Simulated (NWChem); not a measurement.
# C4H5NO; SMILES Nc1ccoc1

```xyz
11

N     -0.0197     2.0960     0.0751
C     -0.0178     0.7090     0.0045
C      1.1482    -0.1289     0.0135
C      0.6883    -1.4120     0.0072
O     -0.6499    -1.4396    -0.0016
C     -1.0843    -0.1517    -0.0089
H      0.7566     2.5287    -0.4116
H     -0.8937     2.5241    -0.2067
H      2.1877     0.1923     0.0362
H      1.1934    -2.3751     0.0090
H     -2.1601    -0.0014    -0.0062
```
Atoms are numbered in this order, from 1.

Program: NWChem. Pople sets run with spherical d functions. The geometry was optimised at PBE0/def2-SVP. Static field.

```
level              basis functions  isotropic polarisability (bohr³)  anisotropy (bohr³)
-----------------  ---------------  --------------------------------  ------------------
B3LYP/6-31G*                    94                                 ?                   ?
B3LYP/6-31+G*                  118                              55.4                26.8
B3LYP/def2-SVP                 109                              47.2                32.5
B3LYP/def2-SVPD                163                              57.4                29.2
B3LYP/aug-cc-pVDZ              183                              59.5                28.3
```

### Question
Fill in the missing entries.

### Answer

- B3LYP/6-31G*, isotropic polarisability (bohr³): 44.8
- B3LYP/6-31G*, anisotropy (bohr³): 36.8
